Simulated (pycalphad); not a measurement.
Source of the numbers: pycalphad with the COST 507 light-alloy database (1999); pressure 1 atm. These are 1990s assessments: newer ones move some temperatures and phases. Amounts are mole fractions of atoms. Kinetics are ignored, which matters at the lower temperatures.

**Question.** Give the equilibrium state of Fe-80.8Ti (at.%) at 452 °C.

**Answer.** hcp, fraction 0.616, with 99.99 Ti at.%; FETI, fraction 0.384, with 50.0 Ti at.%.

**Question.** Give the equilibrium state of Fe-80.8Ti (at.%) at 902 °C.

**Answer.** bcc, fraction 0.991, with 81.1 Ti at.%; FETI, fraction 0.009, with 50.0 Ti at.%.

Database names, with the compositions (at.%) that they take in these runs: FETI: Fe 50 Ti 50.
